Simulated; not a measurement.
**Quick settings and what they miss: AlNi3 (P1, 4 atoms in the cell)**

Self-consistent single point.

```
CELL_PARAMETERS angstrom
      0.00000     2.80189     2.80189
      2.80189     0.00000     2.80189
      2.80189     2.80189     0.00000
ATOMIC_POSITIONS crystal
  Al 0.51169 0.48922 0.51047
  Ni 0.24294 0.25692 0.23377
  Ni 0.74894 0.74134 0.76114
  Ni 0.99643 0.01252 0.99462
```

Level of theory: LDA (PW92), PAW files made with PBE (plane waves).

Base settings: basis.ecutwfc = 420 eV; kpoints.mp_grid.grid = 7 7 7; hamiltonian.xc = lda; hamiltonian.pseudopotentials = {kind: paw} (the program's default PAW files); scf.occupations.method = methfessel_paxton; scf.occupations.width = 0.2 eV.

Tight run (finer mesh or higher cutoff; not a proven limit): basis.ecutwfc: 420 eV → 590 eV; kpoints.mp_grid.grid: 7 7 7 → 10 10 10; scf.convergence.dr2_threshold: default (1e-07 eV) → 1e-09 eV. It gave Fermi level (on the code's own zero) 15.88 eV; pressure -6.64 GPa; largest force (vector length) 0.683 eV/Å.

Quick runs, as changes from the base:
- A: the base itself
- B: basis.ecutwfc: 420 eV → 295 eV; kpoints.mp_grid.grid: 7 7 7 → 8 8 8
- C: basis.ecutwfc: 420 eV → 295 eV; kpoints.mp_grid.grid: 7 7 7 → 4 4 4; hamiltonian.xc: lda → pbesol; scf.convergence.dr2_threshold: default (1e-07 eV) → 0.0001 eV [PBEsol]
- D: basis.ecutwfc: 420 eV → 250 eV; kpoints.mp_grid.grid: 7 7 7 → 6 6 6
- E: basis.ecutwfc: 420 eV → 210 eV; kpoints.mp_grid.grid: 7 7 7 → 2 2 2; hamiltonian.xc: lda → pbesol; scf.occupations.method: methfessel_paxton → cold; kpoints.mp_grid.shift: default → 0.5 0.5 0.5 [PBEsol]

Energies are extrapolated to zero smearing width, which holds to low order in the width alone.

Dashes: energy of C, E, another energy zero.

† marks runs with another functional, U, potentials or spin treatment: their distance from the tight run is not a convergence error alone.

The count of work is k-points × plane waves × bands × iterations; it is no time. 

Pressures in the table are the program's without its Pulay estimate, at a fixed set of plane waves; the tight run's value above holds the estimate.

The starting cell comes from a database of computed structures (which also holds hypothetical and non-ambient phases and stackings), without a prior relaxation at this level. Its atoms were displaced at random from the sites of space group no. 225. Spin polarisation is off. In the base run, with a pressure of about -7 GPa the cell is away from its equilibrium volume at this level.

```csv
run,energy less tight (meV/atom),pressure less tight (GPa),largest miss in a force vector (eV/Å),count of work / tight
A,3.4,0.01,0.025,0.17
B,360.1,-43.08,0.031,0.15
C†,–,-34.74,0.067,0.017
D,2147.3,-189.10,0.143,0.051
E†,–,-605.07,0.609,0.0015
```

Among the runs at the tight run's level, the energy misses run from 3.4 to 2147.3 meV/atom.

Left out of this page: 1 run of the series unsound by tests on forces, stress, charge or solver warnings.

Keys are those of the program.
